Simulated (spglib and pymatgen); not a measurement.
K₂AgSbBr₆ structure problem

```
CELL_PARAMETERS angstrom
      0.00000     5.62872     5.62872
      5.62872     0.00000     5.62872
      5.62872     5.62872     0.00000
ATOMIC_POSITIONS crystal
  K  0.75000 0.75000 0.75000
  K  0.25000 0.25000 0.25000
  Ag 0.50000 0.50000 0.50000
  Sb 0.00000 0.00000 0.00000
  Br 0.75044 0.24956 0.24956
  Br 0.24956 0.75044 0.75044
  Br 0.24956 0.75044 0.24956
  Br 0.75044 0.24956 0.75044
  Br 0.24956 0.24956 0.75044
  Br 0.75044 0.75044 0.24956
```

Write the same structure as an XYZ file.


```xyz
10
Lattice="0.0000 5.6287 5.6287 5.6287 0.0000 5.6287 5.6287 5.6287 0.0000" Properties=species:S:1:pos:R:3 pbc="T T T"
K      8.4431     8.4431     8.4431
K      2.8144     2.8144     2.8144
Ag     5.6287     5.6287     5.6287
Sb     0.0000     0.0000     0.0000
Br     2.8094     5.6287     5.6287
Br     8.4480     5.6287     5.6287
Br     5.6287     2.8094     5.6287
Br     5.6287     8.4480     5.6287
Br     5.6287     5.6287     2.8094
Br     5.6287     5.6287     8.4480
```

Structure: Materials Project mp-1110912, relaxed with DFT. (spglib and pymatgen; tolerance 0.01 Å.)
